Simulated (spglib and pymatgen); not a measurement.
Simulated powder pattern, Cu Kα, λ = 1.54184 Å (kinematic, ideal powder, no thermal factors, no anomalous dispersion; the 14 strongest lines at most, above 1 %, up to 2θ = 90°):

```csv
2θ (°),I/Imax (%)
23.03,16
23.13,8.9
32.42,24
32.87,100
33.18,25
40.20,12
40.83,12
47.07,26
47.27,15
58.12,14
58.49,10
58.96,11
59.07,23
68.92,13
```

Task: Pick the candidate that matches the pattern.
A. CaTiO3, Cmcm (No. 63), a = 7.6126 Å, b = 7.6928 Å, c = 7.6851 Å, α = β = γ = 90.00°
B. TiCdO3, Pmc2₁ (No. 26), a = 7.6922 Å, b = 5.4008 Å, c = 5.5230 Å, α = β = γ = 90.00°
C. LaTiO3, Pm-3m (No. 221), a = b = c = 3.9589 Å, α = β = γ = 90.00°
D. TiCdO3, Pnma (No. 62), a = 5.4866 Å, b = 7.7181 Å, c = 5.3697 Å, α = β = γ = 90.00°

Result: B, TiCdO3, Pmc2₁ (No. 26), a = 7.6922 Å, b = 5.4008 Å, c = 5.5230 Å, α = β = γ = 90.00°

Other candidates: LaTiO3, DFT-relaxed, Materials Project mp-8020; TiCdO3, DFT-relaxed, Materials Project mp-14550; CaTiO3, DFT-relaxed, Materials Project mp-1205364.

Structure: Materials Project mp-20940, relaxed with DFT. By spglib and pymatgen, symprec 0.01 Å.
